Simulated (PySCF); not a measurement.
Gas-phase reaction: 2 SnF₄ + SnH₃Cl + 2 Cl = 3 SnHCl + 4 F₂

Method: PySCF energies plus ideal-gas RRHO corrections (1 bar). † marks an energy on the PBE0/def2-TZVP geometry and frequencies; other levels use their own. MP2 and CCSD(T) freeze the core. Open shells (unrestricted): Cl (multiplicity 2, electronic degeneracy 6); the rest are closed-shell singlets. Spin-orbit splitting is ignored; it lowers the true energy and changes the entropy of Cl. B3LYP is the form with VWN-RPA correlation. Sn: scalar-relativistic def2 core potential, no spin-orbit coupling. SnH₃Cl, SnHCl: computed as isolated molecules; such fragments, hydroxides, amides, oligomers or adducts are transient or little studied in the gas. MP2 isn't extrapolated to the basis-set limit; its ΔH°(298 K) is 2090.8 kJ in def2-SVP and 2067.1 kJ in def2-TZVPP. CCSD(T) isn't extrapolated to the basis-set limit; its ΔH°(298 K) is 1915.3 kJ in def2-SVP and 1974.5 kJ in def2-TZVPP. The harmonic model lacks anharmonicity and excited electronic states, which grow with temperature; levels with a mode under 35 cm⁻¹ are left out.

```
level                ΔE electronic, kJ  ΔH°(298 K), kJ  ΔS°(298 K), J/K  ΔG°(1800 K), kJ
-------------------  -----------------  --------------  ---------------  ---------------
B3LYP/def2-TZVP†                  1895            1875              368             1274
BLYP/def2-TZVP†                   1781            1761              368             1159
CCSD(T)/def2-SVP†                 1935            1915              368             1313
CCSD(T)/def2-TZVPP†               1994            1974              368             1373
MP2/def2-TZVPP†                   2087            2067              368             1465
PBE/def2-SVP                      1690            1670              361             1080
PBE/def2-TZVP†                    1804            1784              368             1182
PBE0/def2-QZVP†                   1968            1948              368             1346
LDA/def2-TZVP†                    1860            1840              368             1238
ωB97M-V/def2-TZVP†                1966            1946              368             1345
```
ΔH° is lowest at PBE/def2-SVP and highest at MP2/def2-TZVPP†. No reference value is set beside these.
